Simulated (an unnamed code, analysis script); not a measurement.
**FeO (Wuestite): exchange couplings from spin spirals, by hand**

Spin spirals of FeO (Wuestite) were computed at several wavevectors. Derive the leading couplings by hand from a few of them, and predict one that is withheld.

Program: the unnamed code. Level of theory: LDA, PAW set soft_1. Results are calculated unless marked as measured.

The database entry behind the starting cell differs from later determinations by our own check (inexact against later determinations), so it need not match the best structure at ambient conditions.

## (1) Starting point

It takes space group Fm-3m (No. 225, cubic). Conventional cell: a = 4.311 Å, b = 4.311 Å, c = 4.311 Å, α = 90.00°, β = 90.00°, γ = 90.00°. Nearest to Fe lie 6 O at 2.16 Å. O has 6 Fe at 2.16 Å nearest. Farther neighbours and most contacts between anions are not listed.

## (2) One of the runs

The input, input.yaml:

```yaml
crystal:
  lattice:
    - [0.0, 2.1554, 2.1554]
    - [2.1554, 0.0, 2.1554]
    - [2.1554, 2.1554, 0.0]
  atoms:
    - { symbol: Fe, position: [0.0, 0.0, 0.0], spin: 3.4, spin_axis: [1.0, 0.0, 0.0] }
    - { symbol: O, position: [0.5, 0.5, 0.5] }
kpoints:
  mp_grid: { grid: [16, 16, 16] }
hamiltonian:
  xc: lda
  pseudopotentials: { kind: paw, paw: { folder: soft_1 }, xc_functional: pbe }
scf:
  occupations: { method: fermi_dirac, width: 0.1 }
  max_iter: 120
  convergence: { dr2_threshold: 1.0e-08 }
  lower_state_search: "off"
basis:
  ecutwfc: 420.0
magnetization:
  noncollinear: true
  spin_spiral: { q: [0.625, 0.25, 0.625] }
checkpoint:
  read: start
```

Command:

```
$ dft run input.yaml --threads 1 --pin off --max-ram 2560MiB --backend cpu --events-out ev --progress --plain --runs-dir out
```

Numbers of over 12 decimals in the logs are rounded to 6 here.

Output:

```text
Warning: checkpoint.read: spin treatment differs: saved collinear, current noncollinear; the saved charge density seeds this run and the saved magnetisation is carried along the axis that this deck's starting moments share; the saved density holds an absolute magnetisation of 4.0e0 μB; saved orbitals and DFT+U occupations are not carried; the saved PAW projector densities are carried along that axis
[...]
E_nonlocal   = 356.774361
  E_hartree    = 1065.513456
  E_xc         = -176.657458
  E_vxc        = -227.633627  (∫ρ·V_xc dr)
  E_paw        = -1475.401840  (= ΣΔE_a)
  E_vpaw       = -372.102664  (= ΣTr[D̂ρ^β])
  E_aug_tail   = 0.000036  (compensation charges beyond the density's cutoff)
  E_ewald      = -2585.456612
  E_core_change = 0.498458  (= ΣΔE_core)
  E_smearing   = -0.090040  (= −TS)
  E_closure    = 0.000000  (closes the sum)
  Σ components = -4974.042674   (vs F -4974.042674, Δ=0.00e0)
[key lines of the parts left out:]
SCF converged after 9 iterations
Magnetization: |M| = 3.0964 μB,  M = (+3.0964, -0.0000, +0.0000) μB
Free energy (F): -4974.042674 eV
Fermi energy:    14.128966 eV
```

Elapsed: 3 min, on 1 thread of Intel Xeon Platinum 8375C at 2.90GHz (Ice Lake), shared host; peak memory 1.4 GiB.

## (3) The energies

All runs are this input with another q; energies count from q = 0, for the one Fe atom of the cell, with the moments at 90° to the axis. The moment in the atom's sphere stays within 6 % of 3.40 μB.

| q (reciprocal lattice) | E(q) − E(0) (meV) |
| --- | --- |
| (0.125, 0, 0.125) | -5.88 |
| (0.375, 0, 0.375) | 143.82 |
| (0.5, 0, 0.5) | 211.40 |
| (0.625, 0.25, 0.625) | 148.16 |
| (0.5, 0.25, 0.75) | ? |
| (0.25, 0.25, 0.5) | 40.31 |
| (0.125, 0.125, 0.25) | -10.55 |
| (0.25, 0.25, 0.25) | -14.72 |
| (0.5, 0.5, 0.5) | 5.29 |

Wanted: the energy at q = (0.5, 0.25, 0.75).

## (4) The model

With E = −Σ J_ij e_i·e_j over ordered pairs of unit vectors, a spiral of cone angle θ has e_i·e_j = cos²θ + sin²θ cos(2π q·n) for atoms a lattice vector n apart. So E(q) − E(0) = sin²θ Σ_shells J_s c_s(q), with c_s(q) = Σ_n [1 − cos(2π q·n)] over the vectors of shell s; here sin²θ = 1.

The nearest 2 shells of Fe: 12 atoms at 3.05 Å and 6 atoms at 4.31 Å.

| q | c_1 | c_2 |
| --- | --- | --- |
| (0.125, 0, 0.125) | 2.343 | 2 |
| (0.375, 0, 0.375) | 13.657 | 2 |
| (0.5, 0, 0.5) | 16 | 0 |
| (0.625, 0.25, 0.625) | 15.657 | 4 |
| (0.5, 0.25, 0.75) | 16 | 4 |
| (0.25, 0.25, 0.5) | 12 | 8 |
| (0.125, 0.125, 0.25) | 4.343 | 4 |
| (0.25, 0.25, 0.25) | 6 | 6 |
| (0.5, 0.5, 0.5) | 12 | 12 |

## (5) Solving for the couplings

2 wavevectors fix 2 couplings:

- 16 J_1 + 0 J_2 = 211.40 meV, at q = (0.5, 0, 0.5)
- 12 J_1 + 12 J_2 = 5.29 meV, at q = (0.5, 0.5, 0.5)

The solution is J_1 = 13.2 meV and J_2 = -12.8 meV. The other points test it:

| q | from the model (meV) | computed (meV) |
| --- | --- | --- |
| (0.125, 0, 0.125) | 5.41 | -5.88 |
| (0.375, 0, 0.375) | 154.90 | 143.82 |
| (0.625, 0.25, 0.625) | 155.78 | 148.16 |
| (0.25, 0.25, 0.5) | 56.38 | 40.31 |
| (0.125, 0.125, 0.25) | 6.30 | -10.55 |
| (0.25, 0.25, 0.25) | 2.65 | -14.72 |

At the withheld point, 16 × (13.2) + 4 × (-12.8) = 160 meV.

## (6) An ordering temperature

In mean field, classical unit spins order at k_BT = (2/3) J(q*), where J(q) = J(0) − Σ J_s c_s(q) and q* makes it largest. Here J(0) = 12 × (13.2) + 6 × (-12.8) = 81.9 meV. No wavevector on a grid of twelfths raises it, so q* = 0. T = 2 × 81.92 / (3 × 0.08617) = 634 K.

## (7) What came out

```json
{"predicted at the withheld point": "160 meV", "computed there": "151 meV", "J_1": "13.2 meV", "J_2": "-12.8 meV", "mean-field temperature by hand": "634 K"}
```

**Reading.** The model predicts 160 meV at the withheld point, and the run gave 151 meV, a miss of 3.9 % of the energy range. The points that fix the couplings were chosen among well-conditioned sets, weighing the miss at the visible test points against simple coefficients; there 2 shells miss by up to 17 meV, 7.7 % of the range. That is too much: this solution does not describe the spirals, and its couplings and temperature are no more than a scale. A least-squares fit of 6 shells to the points with a result, r.m.s. miss 0.19 meV, gives J_1 = 14.1 and J_2 = -12.8 meV and 654 K. Mean field leaves out fluctuations and runs high. No spin–orbit coupling is included. Without a U, semilocal functionals delocalise the d or f electrons of such compounds, which shrinks moments, overestimates superexchange, narrows or closes the gap and can change the order. Energies are free energies at a smearing of 0.1 eV, and with partly filled levels differences shift, at times strongly, as the smearing goes to zero. In doubt: the program's search for lower states was switched off, so a lower magnetic state than those reached may exist.

[Logs and program files are shortened in this print: banners, set-up blocks, solver, clock and traceback lines can be left out without a mark of their own.]

[Logs are printed without paths, hosts, clocks, repeated set-up lines and the standing remarks that a program may print on its own settings, such as how far it seeks lower states.]

[Hosts, paths, dates, database ids (printed as entryN), source tags and the programs' standing remarks are cut or masked in the printed files.]
